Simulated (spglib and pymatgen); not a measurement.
```cif
data_FeNiPt6
_chemical_formula_sum 'Fe1 Ni1 Pt6'
_space_group_name_H-M_alt 'P4/mmm'
_space_group_IT_number 123
_space_group_name_Hall '-P 4 2'
_cell_length_a 3.87772
_cell_length_b 3.87772
_cell_length_c 7.71385
_cell_angle_alpha 90.000
_cell_angle_beta 90.000
_cell_angle_gamma 90.000
loop_
_atom_site_label
_atom_site_type_symbol
_atom_site_symmetry_multiplicity
_atom_site_Wyckoff_symbol
_atom_site_fract_x
_atom_site_fract_y
_atom_site_fract_z
_atom_site_occupancy
Fe1 Fe 1 a 0.00000 0.00000 0.00000 1
Ni1 Ni 1 b 0.00000 0.00000 0.50000 1
Pt1 Pt 1 c 0.50000 0.50000 0.00000 1
Pt2 Pt 1 d 0.50000 0.50000 0.50000 1
Pt3 Pt 4 i 0.00000 0.50000 0.24875 1
```

Task: Do the factor-group analysis of the Γ-point phonons.

Result: Point group 4/mmm, 8 atoms in the primitive cell, 24 modes. Γ = A1g + B1g + 2Eg + 5A2u + B2u + 6Eu. Acoustic: A2u + Eu. IR active: 4A2u + 5Eu. Raman active: A1g + B1g + 2Eg. Silent: B2u. (Labels as in phonopy's character tables, standard setting.)

Task: State what symmetry allows for the dielectric, piezoelectric and elastic tensors.

Result: Point group: 4/mmm
Centre of inversion: yes
Chiral (Sohncke) group: no
Spontaneous polarisation: forbidden
Dielectric tensor: 2 independent; non-zero ε11, ε22, ε33
Piezoelectric tensor: all zero
Elastic tensor: 6 independent; non-zero C11, C12, C13, C22, C23, C33, C44, C55, C66

(Cartesian frame: a along x, b in the xy plane; Voigt indices.)

Coordinates from mp-1224947 of the Materials Project (computed, not measured). (spglib and pymatgen; tolerance 0.01 Å.)
